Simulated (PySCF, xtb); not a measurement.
Be(SeH)(OSiH3) (BeH4OSeSi), SMILES [Be]([SeH])[O][SiH3].

GFN2-xTB (xtb) at its own geometry gives an orbital gap of 4.58 eV and a dipole moment of 4.00 D.

The structure is a stationary point at PBE0-D3(BJ)/def2-SVP. The structure was generated by enumeration; whether it is a known compound was not checked. One conformer was computed; it need not be the lowest.

Task: What does PBE0/def2-TZVPD in PySCF give? (Estimate from the structure and the level; the computed values follow.)

Result: gap 6.47 eV (levels -7.22 and -0.75 eV), dipole 0.88 D.
